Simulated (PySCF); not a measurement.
All values below come from PySCF with B3LYP-D3(BJ)/def2-TZVP // M06-2X/def2-TZVP. All species are isolated molecules in the gas phase. One relaxed conformer stands for a flexible species; it need not be the lowest. B3LYP has the VWN-RPA correlation part, as in Gaussian. Excitations are Tamm–Dancoff values on a coarser integration grid. The basis has no diffuse functions, so Rydberg states are missing or too high.

Reference species (SMILES): `C(C#C)O` (neutral, multiplicity 1).

```
Quantity                   Value
----------------------  --------
S1 excitation (TDA)      6.27 eV
HOMO                    -7.69 eV
S1 oscillator strength     0.001
```

Changed species: `C=CC=O` (C–C–C–O torsion 180°).

Predict the effect on the S1 excitation (TDA), HOMO and S1 oscillator strength.

the S1 excitation (TDA) decreases by 2.59 eV, to 3.68 eV; the HOMO rises by 0.35 eV, to -7.34 eV; the S1 oscillator strength stays essentially unchanged.
